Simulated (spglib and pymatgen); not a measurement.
Rb₂V₄O₉ structure problem

Rb2V4O9: tetragonal, a = 5.6532 Å, b = 5.6532 Å, c = 14.8638 Å, α = 90.00°, β = 90.00°, γ = 90.00°.

Problem. Give the spacings of the planes (-1 0 2) and (103) and the angle between them.

Solution. d(-1 0 2) = 4.499 Å, d(103) = 3.726 Å, angle between normals 94.0°; both lie in the zone [010].

Problem. Compute d for (321) and (2 3 -2) and their interplanar angle.

Solution. d(321) = 1.559 Å, d(2 3 -2) = 1.534 Å, angle between normals 28.8°; both lie in the zone [-7 8 5].

Problem. Give the spacings of the planes (2 3 -1) and (2 3 -2) and the angle between them.

Solution. d(2 3 -1) = 1.559 Å, d(2 3 -2) = 1.534 Å, angle between normals 5.9°; both lie in the zone [-3 2 0].

The structure is the DFT-relaxed one (GGA, GGA+U or r2SCAN) of Materials Project entry mp-505219. (spglib and pymatgen; tolerance 0.01 Å.)
